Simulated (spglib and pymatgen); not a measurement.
```cif
data_B2Pd4
_chemical_formula_sum 'B2 Pd4'
_space_group_name_H-M_alt 'Pnnm'
_space_group_IT_number 58
_space_group_name_Hall '-P 2 2n'
_cell_length_a 4.71786
_cell_length_b 5.14028
_cell_length_c 3.15135
_cell_angle_alpha 90.000
_cell_angle_beta 90.000
_cell_angle_gamma 90.000
loop_
_space_group_symop_operation_xyz
  'x, y, z'
  '-x, -y, -z'
  '-x, -y, z'
  'x, y, -z'
  'x+1/2, -y+1/2, -z+1/2'
  '-x+1/2, y+1/2, z+1/2'
  '-x+1/2, y+1/2, -z+1/2'
  'x+1/2, -y+1/2, z+1/2'
loop_
_atom_site_label
_atom_site_type_symbol
_atom_site_symmetry_multiplicity
_atom_site_Wyckoff_symbol
_atom_site_fract_x
_atom_site_fract_y
_atom_site_fract_z
_atom_site_occupancy
B1 B 2 a 0.00000 0.00000 0.00000 1
Pd1 Pd 4 g 0.25476 0.34422 0.00000 1
```

Do the factor-group analysis of the Γ-point phonons.

Point group mmm, 6 atoms in the primitive cell, 18 modes. Γ = 2Ag + 2B1g + B2g + B3g + 2Au + 2B1u + 4B2u + 4B3u. Acoustic: B1u + B2u + B3u. IR active: B1u + 3B2u + 3B3u. Raman active: 2Ag + 2B1g + B2g + B3g. Silent: 2Au. (Labels as in phonopy's character tables, standard setting.)

Coordinates from mp-7424 of the Materials Project (computed, not measured). (spglib and pymatgen; tolerance 0.01 Å.)
